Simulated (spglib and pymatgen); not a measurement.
```yaml
crystal:
  lattice:
    - [2.12838, -7.23681, 0.00000]
    - [2.12838, 7.23681, 0.00000]
    - [0.00000, 0.00000, 3.72559]
  atoms:
    - { symbol: Nd, position: [0.36662, 0.63338, 0.00000] }
    - { symbol: Nd, position: [0.63338, 0.36662, 0.00000] }
    - { symbol: Cd, position: [0.00000, 0.00000, 0.50000] }
    - { symbol: Cu, position: [0.20338, 0.79662, 0.50000] }
    - { symbol: Cu, position: [0.79662, 0.20338, 0.50000] }
```

Problem. Give it as an XYZ file.

Solution. 
```xyz
5
Lattice="2.1284 -7.2368 0.0000 2.1284 7.2368 0.0000 0.0000 0.0000 3.7256" Properties=species:S:1:pos:R:3 pbc="T T T"
Nd     2.1284     1.9305     0.0000
Nd     2.1284    -1.9305     0.0000
Cd     0.0000     0.0000     1.8628
Cu     2.1284     4.2932     1.8628
Cu     2.1284    -4.2932     1.8628
```

Coordinates from mp-1069287 of the Materials Project (computed, not measured). Analysis: spglib and pymatgen, 0.01 Å.
